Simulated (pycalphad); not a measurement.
All values are pycalphad results on the COST 507 light-alloy database (1999) (1 atm), not direct measurements. The data set is of 1999 and partly superseded. Diffusion is slow at the low end, where real alloys seldom reach equilibrium.

Question: How does the equilibrium phase assembly of Al-3.27Cu-0.21Mg (at.%) change on cooling from 1100 K to 380 K?

Answer: 
| T (K) | phases above | phases below |
|---|---|---|
| 912.9 | LIQUID | FCC_A1 + LIQUID |
| 817.9 | FCC_A1 + LIQUID | ALCU_THETA + FCC_A1 + LIQUID |
| 817.5 | ALCU_THETA + FCC_A1 + LIQUID | ALCU_THETA + FCC_A1 |
| 485.3 | ALCU_THETA + FCC_A1 | ALCU_THETA + FCC_A1 + SPHASE |
Changes were sought between steps of 40 K, so a narrower field can be missed.

Database names, with the compositions (at.%) that they take in these runs: ALCU_THETA: Al 67 Cu 32; SPHASE: Al 50 Cu 25 Mg 25. FCC_A1 is fcc.
